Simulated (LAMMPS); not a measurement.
Size series of Cu (fcc), shape icosahedron, heated in steps.

All values are model results, not measurements: classical MD, pair style adp, file AlCu.adp (LAMMPS).

```
atoms  energy above bulk (eV/atom)
-----  ---------------------------
55                           0.584
309                          0.326
561                          0.267
923                          0.227
```

### Question
Fit a straight line, y = a + b x^(-1/3), to these rows (x is the first column, y the second) and predict the run at x = 147.

### Answer
Least squares gives a = -0.0032589 and b = 2.232. At x = 147 the fit predicts 0.420 eV/atom. The run itself gave 0.418 eV/atom, so the fit is 0.4 % high.

Caution (1 of the 5 runs): the potential energy dips on heating as the particle rearranges, so no melting point is read from it.
